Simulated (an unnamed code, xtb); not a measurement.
Bond stretch in CH (cation, charge +1), singlet. Each curve is given relative to its own lowest point near equilibrium.

| R / Å | A | B | C |
|---|---|---|---|
| 0.85 | 43.6 | 53.1 | 50.9 |
| 0.91 | 22.7 | 29.5 | 27.7 |
| 0.95 | 13.6 | 18.6 | 17.2 |
| 1.04 | 2.6 | 4.5 | 3.8 |
| 1.09 | 0.4 | 1.2 | 0.8 |
| 1.10 | 0.2 | 0.8 | 0.4 |
| 1.14 | 0.0 | 0.0 | 0.0 |
| 1.18 | 0.7 | 0.3 | 0.6 |
| 1.20 | 1.4 | 0.8 | 1.3 |
| 1.27 | 4.9 | 3.8 | 4.9 |
| 1.34 | 9.8 | 8.2 | 10.0 |
| 1.42 | 16.5 | 14.4 | 17.0 |
| 1.54 | 27.4 | 24.5 | 28.5 |
| 1.70 | 41.5 | 37.9 | 48.1 |
| 1.87 | 55.2 | 50.6 | 64.6 |
| 2.06 | 68.4 | 62.2 | 72.5 |
| 2.28 | 80.7 | 72.2 | 76.5 |
| 2.51 | 90.1 | 79.3 | 79.3 |
| 2.82 | 98.4 | 84.9 | 81.7 |
| 3.05 | 101.9 | — | 82.8 |
| 3.48 | — | — | 84.0 |
| 3.93 | — | — | 84.6 |
| 4.59 | — | — | 84.9 |

Energies in kcal/mol.

Q: Assign the columns to these levels of theory: GFN1-xTB run with xtb; FIC NEVPT4(SD) on CASSCF(4,5)/aug-cc-pVDZ, frozen core in the unnamed code; MP2 on UHF/aug-cc-pVDZ, frozen core in the unnamed code.

A: A is GFN1-xTB; B is NEVPT4(SD); C is UMP2.

Dashes: no converged value, or the column stops at the first point that the program doubted or that broke a chosen test of continuity, which isn't proof of a fault.

The unrestricted determinant behind UMP2 is spin-contaminated at 0.85 to 4.59 Å (<S²> up to 1.1, against 0.00 for a pure singlet). The natural occupations jump between 2.82 and 3.05 Å in the active space behind NEVPT4(SD).
